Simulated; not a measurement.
Related cells compared by their Bader charge of Sn.

Cell A: a supercell of 72 sites of AlN (wurtzite, P6₃mc) with Sn on an Al site (4 N at 2.13–2.22 Å); an odd number of electrons; spin state with PBE: net moment 0.9 μB a cell, k-point mesh 3×3×2.
```
CELL_PARAMETERS angstrom
      9.38928     0.00000     0.00000
     -4.69464     8.13136     0.00000
      0.00000     0.00000    10.03480
ATOMIC_POSITIONS crystal
  Al 0.22193 0.11053 0.24928
  Al 0.10782 0.21929 0.49927
  N  0.22231 0.11128 0.44053
  N  0.10976 0.21903 0.18885
  Al 0.22232 0.11131 0.74897
  Al 0.10935 0.21948 0.00005
  N  0.22203 0.11072 0.93912
  N  0.11145 0.22321 0.69037
  Al 0.21837 0.44252 0.24162
  Al 0.10782 0.55520 0.49927
  N  0.19970 0.43318 0.42959
  N  0.10976 0.55740 0.18885
  Al 0.21744 0.44205 0.75792
  Al 0.10935 0.55653 0.00005
  N  0.21772 0.44219 0.94675
  N  0.11145 0.55491 0.69037
  Al 0.22193 0.77807 0.24928
  Al 0.11111 0.88889 0.49918
  N  0.22231 0.77769 0.44053
  N  0.11111 0.88889 0.19010
  Al 0.22232 0.77768 0.74897
  Al 0.11111 0.88889 0.99916
  N  0.22203 0.77797 0.93912
  N  0.11111 0.88889 0.68952
  Al 0.55544 0.11105 0.25004
  Al 0.44480 0.21929 0.49927
  N  0.55574 0.11120 0.44046
  N  0.44260 0.21903 0.18885
  Al 0.55600 0.11133 0.74907
  Al 0.44347 0.21948 0.00005
  N  0.55595 0.11131 0.93910
  N  0.44509 0.22321 0.69037
  Al 0.55748 0.44252 0.24162
  Sn 0.44444 0.55556 0.50394
  N  0.56682 0.43318 0.42959
  N  0.44444 0.55556 0.18998
  Al 0.55795 0.44205 0.75792
  Al 0.44444 0.55556 0.99637
  N  0.55781 0.44219 0.94675
  N  0.44444 0.55556 0.72488
  Al 0.55748 0.78163 0.24162
  Al 0.44480 0.89218 0.49927
  N  0.56682 0.80030 0.42959
  N  0.44260 0.89024 0.18885
  Al 0.55795 0.78256 0.75792
  Al 0.44347 0.89065 0.00005
  N  0.55781 0.78228 0.94675
  N  0.44509 0.88855 0.69037
  Al 0.88895 0.11105 0.25004
  Al 0.77778 0.22222 0.49890
  N  0.88880 0.11120 0.44046
  N  0.77778 0.22222 0.19034
  Al 0.88867 0.11133 0.74907
  Al 0.77778 0.22222 0.99936
  N  0.88869 0.11131 0.93910
  N  0.77778 0.22222 0.68961
  Al 0.88895 0.44456 0.25004
  Al 0.78071 0.55520 0.49927
  N  0.88880 0.44426 0.44046
  N  0.78097 0.55740 0.18885
  Al 0.88867 0.44400 0.74907
  Al 0.78052 0.55653 0.00005
  N  0.88869 0.44405 0.93910
  N  0.77679 0.55491 0.69037
  Al 0.88947 0.77807 0.24928
  Al 0.78071 0.89218 0.49927
  N  0.88872 0.77769 0.44053
  N  0.78097 0.89024 0.18885
  Al 0.88869 0.77768 0.74897
  Al 0.78052 0.89065 0.00005
  N  0.88928 0.77797 0.93912
  N  0.77679 0.88855 0.69037
```

Cell B: a supercell of 72 sites of AlN (wurtzite, P6₃mc) with Sn on a N site (4 Al at 2.38–2.39 Å); partly filled levels (a metallic host or states in the gap) with PBE; an odd number of electrons; spin state with PBE: net moment 0.8 μB a cell, k-point mesh 3×3×2.
```xyz
72
Lattice="9.3893 0.0000 0.0000 -4.6946 8.1314 0.0000 0.0000 0.0000 10.0348" Properties=species:S:1:pos:R:3 pbc="T T T"
Al     1.5940     0.9169     2.5001
Al     0.0072     1.8111     5.0120
N      1.5443     0.8461     4.4312
N      0.0048     1.8098     1.9453
Al     1.5137     0.8719     7.5657
Al    -0.0123     1.7998    10.0694
N      1.5113     0.8762     9.4353
N     -0.0041     1.8046     6.9264
Al     0.0261     3.6324     2.5001
Al    -1.5649     4.5250     5.0176
N     -0.0600     3.6248     4.4312
N     -1.5649     4.5170     1.9360
Al    -0.0529     3.5854     7.5657
Al    -1.5649     4.5161    10.0745
N     -0.0504     3.5811     9.4353
N     -1.5649     4.5273     6.9277
Al    -1.5649     6.3244     2.5110
Al    -3.1232     7.2241     5.0176
N     -1.5649     6.3244     4.4347
N     -3.1301     7.2281     1.9360
Al    -1.5649     6.3244     7.5490
Al    -3.1309     7.2285    10.0745
N     -1.5649     6.3244     9.4582
N     -3.1212     7.2229     6.9277
Al     4.6656     0.9169     2.5001
Al     3.1298     1.4805     5.2255
N      4.7153     0.8461     4.4312
N      3.1298     1.7028     1.7148
Al     4.7458     0.8719     7.5657
Al     3.1298     1.7193     9.8816
N      4.7483     0.8762     9.4353
N      3.1298     1.7254     7.0946
Al     3.1298     3.6139     1.7867
Al     1.2822     4.6806     5.2255
Sn     3.1298     3.6139     4.1811
N      1.4747     4.5695     1.7148
Al     3.1298     3.6139     7.4353
Al     1.4890     4.5612     9.8816
N      3.1298     3.6139     9.4744
N      1.4942     4.5582     7.0946
Al     1.5620     6.2925     2.5001
Al    -0.0065     7.2241     5.0176
N      1.5255     6.3710     4.4312
N      0.0003     7.2281     1.9360
Al     1.5631     6.3845     7.5657
Al     0.0012     7.2285    10.0745
N      1.5681     6.3845     9.4353
N     -0.0086     7.2229     6.9277
Al     7.8244     0.9035     2.5388
Al     6.2523     1.8111     5.0120
N      7.8244     0.9035     4.4400
N      6.2547     1.8098     1.9453
Al     7.8244     0.9035     7.5337
Al     6.2718     1.7998    10.0694
N      7.8244     0.9035     9.4546
N      6.2636     1.8046     6.9264
Al     6.2334     3.6324     2.5001
Al     4.9774     4.6806     5.2255
N      6.3195     3.6248     4.4312
N      4.7848     4.5695     1.7148
Al     6.3124     3.5854     7.5657
Al     4.7706     4.5612     9.8816
N      6.3099     3.5811     9.4353
N      4.7653     4.5582     7.0946
Al     4.6976     6.2925     2.5001
Al     3.1298     7.2195     5.0120
N      4.7340     6.3710     4.4312
N      3.1298     7.2223     1.9453
Al     4.6964     6.3845     7.5657
Al     3.1298     7.2421    10.0694
N      4.6914     6.3845     9.4353
N      3.1298     7.2326     6.9264
```

Plane-wave PAW calculations with the program, its PAW set soft_1, cutoff 420 eV. The structures are at rest with PBE, within the held lattices. Neutral cells; Fermi-Dirac smearing of at most 0.05 eV in the solids, energies taken to zero width. Larger cells are relaxed from a start prepared with the learned potential CHGNet, on a coarser mesh till forces fall under 0.03 eV/Å, which some starts already meet. No structure search was made; lower ones may exist. Spin-orbit coupling is left out. Spin states are those reached from the starting moments, not proven ground states. Values are for these cell sizes. A dispersion term ran beside these levels; it doesn't touch the electrons. Electrons of density maxima off the nuclei are shared among the atoms. Mean over the atoms, with the range where they differ; positive means electrons lost.

Task: Predict the Bader charge of Sn (e) of each cell with PBE.

Result: 
```tsv
cell	PBE
A	1.49
B	-1.96
```

With PBE the value of A exceeds that of B by 3.45 e.
